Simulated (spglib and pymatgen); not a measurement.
Simulated powder pattern, Co Kα, λ = 1.79026 Å (kinematic, ideal powder, no thermal factors, no anomalous dispersion; the 14 strongest lines at most, above 1 %, up to 2θ = 90°):

```csv
2θ (°),I/Imax (%)
12.29,14
24.48,10.0
29.91,9.5
30.00,8.9
30.11,100
34.23,11
46.15,22
46.56,7.9
48.72,10
50.70,13
53.34,9.5
53.55,16
58.76,15
66.44,6.6
```

Q: Which structure gives this pattern?
A. CsSnI3, P4/mbm (No. 127), a = b = 8.6604 Å, c = 6.3612 Å, α = β = γ = 90.00°
B. CsCu2I3, Cmcm (No. 63), a = 10.4975 Å, b = 13.8334 Å, c = 6.0836 Å, α = β = γ = 90.00°
C. Cs2SnI6, Fm-3m (No. 225), a = b = c = 11.7795 Å, α = β = γ = 90.00°
D. CsCu2Br3, Cmcm (No. 63), a = 10.1305 Å, b = 12.6437 Å, c = 5.5367 Å, α = β = γ = 90.00°

A: B, CsCu2I3, Cmcm (No. 63), a = 10.4975 Å, b = 13.8334 Å, c = 6.0836 Å, α = β = γ = 90.00°

Other candidates: Cs2SnI6, DFT-relaxed, Materials Project mp-27636; CsCu2Br3, DFT-relaxed, Materials Project mp-23017; CsSnI3, DFT-relaxed, Materials Project mp-616378.

Structure: Materials Project mp-23431, relaxed with DFT. Analysis: spglib and pymatgen, 0.01 Å.
